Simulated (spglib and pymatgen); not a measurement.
Nd$_{2}$Si$_{4}$Ru$_{3}$Rh: one structure

```yaml
crystal:
  lattice:
    - [4.18613, 0.00000, 0.00000]
    - [0.00000, 4.18613, 0.00000]
    - [0.00000, 0.00000, 9.94918]
  atoms:
    - { symbol: Nd, position: [0.50000, 0.00000, 0.74789] }
    - { symbol: Nd, position: [0.00000, 0.50000, 0.25211] }
    - { symbol: Si, position: [0.00000, 0.50000, 0.88046] }
    - { symbol: Si, position: [0.50000, 0.00000, 0.11954] }
    - { symbol: Si, position: [0.50000, 0.00000, 0.38489] }
    - { symbol: Si, position: [0.00000, 0.50000, 0.61511] }
    - { symbol: Ru, position: [0.00000, 0.00000, 0.50000] }
    - { symbol: Ru, position: [0.00000, 0.00000, 0.00000] }
    - { symbol: Ru, position: [0.50000, 0.50000, 0.50000] }
    - { symbol: Rh, position: [0.50000, 0.50000, 0.00000] }
```

Question: Compute the reciprocal basis b1, b2, b3 (a_i·b_j = 2π δ_ij).

Answer: rows in 1/Å:
```
1.5010  0.0000  0.0000
0.0000  1.5010  0.0000
0.0000  0.0000  0.6315
```

Zone volume 1.423 Å⁻³.

Question: How many irreducible k-points remain of a Γ-centred 6×6×3 mesh, with time reversal?

Answer: 20 of 108.

Structure: Materials Project mp-1220305, relaxed with DFT. By spglib and pymatgen, symprec 0.01 Å.
